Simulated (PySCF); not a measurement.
Gas-phase reaction: InCl2 + 3 H ⇌ InH3 + 2 Cl

Computed with PySCF (xtb for GFN2) and rigid-rotor harmonic-oscillator thermochemistry at 1 bar. † marks an energy on the PBE0/def2-TZVP geometry and frequencies; other levels use their own. MP2 freezes the core. Open shells (unrestricted): InCl2 (multiplicity 2), H (multiplicity 2), Cl (multiplicity 2); the rest are closed-shell singlets. GFN2 has no spin-polarisation term. Spin-orbit splitting is ignored; it lowers the true energy and changes the entropy of Cl. B3LYP is the form with VWN-RPA correlation. In: scalar-relativistic def2 core potential, no spin-orbit coupling. InCl2, InH3: computed as isolated molecules; such fragments, hydroxides, amides, oligomers or adducts are transient or little studied in the gas. MP2 isn't extrapolated to the basis-set limit.

```
level              ΔH°(298 K), kJ
-----------------  --------------
B3LYP/def2-TZVP†              -89
GFN2-xTB                      [?]
HF/def2-TZVP†                 -39
M06-2X/def2-TZVP†             -26
MP2/def2-SVP†                 -35
MP2/def2-TZVPP†               [?]
PBE/def2-SVP                  -18
PBE0/def2-QZVP†               -45
PBE0/def2-TZVP                [?]
LDA/def2-TZVP†                [?]
```

**Question.** What belongs in the gaps?

**Answer.** 
- GFN2-xTB, ΔH°(298 K), kJ: -126
- MP2/def2-TZVPP†, ΔH°(298 K), kJ: -23
- PBE0/def2-TZVP, ΔH°(298 K), kJ: -43
- LDA/def2-TZVP†, ΔH°(298 K), kJ: -36
